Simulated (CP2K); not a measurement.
CP2K 2026.2, DFT, PBE, Gaussian and plane waves, DZVP-MOLOPT bases, GTH-PBE potentials: HgTe, atoms displaced (from the phase in space group 152, mp-358) (Te3Hg3), 6 atoms. Basis and mesh were picked for this test and aren't claimed converged.

```json
{
  "cell": "4.66, 4.66, 10.42 Å; 90, 90, 120°",
  "distance_to_the_nearest_atom": "2.65 to 2.73 Å",
  "task": "scf",
  "basis": "Te=DZVP-MOLOPT-SR-GTH-q6 Hg=DZVP-MOLOPT-SR-GTH-q12",
  "GLOBAL/RUN_TYPE": "ENERGY_FORCE",
  "GLOBAL/PRINT_LEVEL": "LOW",
  "QS/METHOD": "GPW",
  "QS/EPS_DEFAULT": "1e-12",
  "MGRID/CUTOFF": "400 Ry",
  "MGRID/REL_CUTOFF": "50 Ry",
  "SCF/SCF_GUESS": "ATOMIC",
  "SCF/EPS_SCF": "1e-06",
  "SCF/MAX_SCF": "150",
  "SCF/DIAGONALIZATION/ALGORITHM": "STANDARD",
  "SCF/ADDED_MOS": "6",
  "SCF/SMEAR/METHOD": "FERMI_DIRAC",
  "SCF/SMEAR/ELECTRONIC_TEMPERATURE": "[K] 300",
  "KPOINTS/SCHEME": "MONKHORST-PACK 6 6 2",
  "KPOINTS/GAMMA_CENTERED": "T",
  "GLOBAL/PREFERRED_DIAG_LIBRARY": "ELPA (default)",
  "MGRID/NGRIDS": "4 (default)",
  "basis_functions": "114"
}
```

Settings of this run: SCF/MIXING/METHOD = DIRECT_P_MIXING, SCF/MIXING/ALPHA = 0.4, SCF/MIXING/BETA = 0.5, SCF/MIXING/NMIXING = 2, SCF/MIXING/NSKIP = 0; 2 ranks.

```tsv
step	method	convergence	change of energy (Ha)
1	P_Mix/Diag.	0.81544330	-1.48E+02
2	P_Mix/Diag.	0.48212506	1.12E-01
3	P_Mix/Diag.	0.29028510	6.80E-02
4	P_Mix/Diag.	0.18413555	4.09E-02
5	P_Mix/Diag.	0.11511970	2.47E-02
6	P_Mix/Diag.	0.08345995	1.51E-02
7	P_Mix/Diag.	0.08457258	9.66E-03
8	P_Mix/Diag.	0.10726412	7.05E-03
9	P_Mix/Diag.	0.17206985	7.09E-03
10	P_Mix/Diag.	0.25008389	1.06E-02
11	P_Mix/Diag.	0.49851378	2.30E-02
12	P_Mix/Diag.	0.83101027	9.97E-02
13	P_Mix/Diag.	2.31725621	4.43E-01
14	P_Mix/Diag.	5.24545314	2.46E+00
…	…	…	…
76	P_Mix/Diag.	7.19605872	9.00E+00
77	P_Mix/Diag.	6.70898680	-9.25E+00
78	P_Mix/Diag.	7.25145202	6.60E-01
79	P_Mix/Diag.	7.28209115	-3.18E-01
80	P_Mix/Diag.	7.12369902	8.48E+00
81	P_Mix/Diag.	6.84879440	-8.78E+00
82	P_Mix/Diag.	7.05866974	6.48E-01
83	P_Mix/Diag.	7.33626392	-3.71E-01
…	…	…	…
143	P_Mix/Diag.	7.33077274	-4.04E-01
144	P_Mix/Diag.	7.15213046	8.69E+00
145	P_Mix/Diag.	6.81902211	-8.98E+00
146	P_Mix/Diag.	7.08019861	6.92E-01
147	P_Mix/Diag.	7.33054226	-4.04E-01
148	P_Mix/Diag.	7.15204134	8.69E+00
149	P_Mix/Diag.	6.81876133	-8.98E+00
150	P_Mix/Diag.	7.08092002	6.91E-01
```

It was not converged within MAX_SCF = 150.

**Question.** What should be changed so that self-consistency is reached?

**Answer.** Several could match; the one computed here: SCF/MIXING/METHOD = PULAY_MIXING, SCF/MIXING/NBUFFER = 8 (10 SCF steps) or SCF/MIXING/METHOD = BROYDEN_MIXING, SCF/MIXING/NBUFFER = 8 (11 SCF steps) or SCF/MIXING/METHOD = BROYDEN_MIXING, SCF/MIXING/NBUFFER = 20 (11 SCF steps) or SCF/MIXING/METHOD = BROYDEN_MIXING, SCF/MIXING/NBUFFER = 2 (12 SCF steps), all else kept. The other changes of this size gave: SCF/MIXING/METHOD = MULTISECANT_MIXING, SCF/MIXING/NBUFFER = 8 (not converged). Counts are of single runs.
